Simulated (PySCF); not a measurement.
Gas-phase reaction: SiHF + SiF4 ⇌ 2 SiF2 + HF

Computed with PySCF and rigid-rotor harmonic-oscillator thermochemistry at 1 bar. † marks an energy on the PBE0/def2-TZVP geometry and frequencies; other levels use their own. CCSD(T) freezes the core. All species are closed-shell singlets. SiHF: computed as isolated molecules; such fragments, hydroxides, amides, oligomers or adducts are transient or little studied in the gas. CCSD(T) isn't extrapolated to the basis-set limit.

```
level                ΔH°(298 K), kJ
-------------------  --------------
CCSD(T)/def2-TZVPP†             234
PBE/def2-SVP                    205
PBE0/def2-TZVP                  230
LDA/def2-TZVP†                  ___
ωB97X-V/def2-TZVP†              ___
```

Q: Fill in the missing entries.

A: 
- LDA/def2-TZVP†, ΔH°(298 K), kJ: 231
- ωB97X-V/def2-TZVP†, ΔH°(298 K), kJ: 239
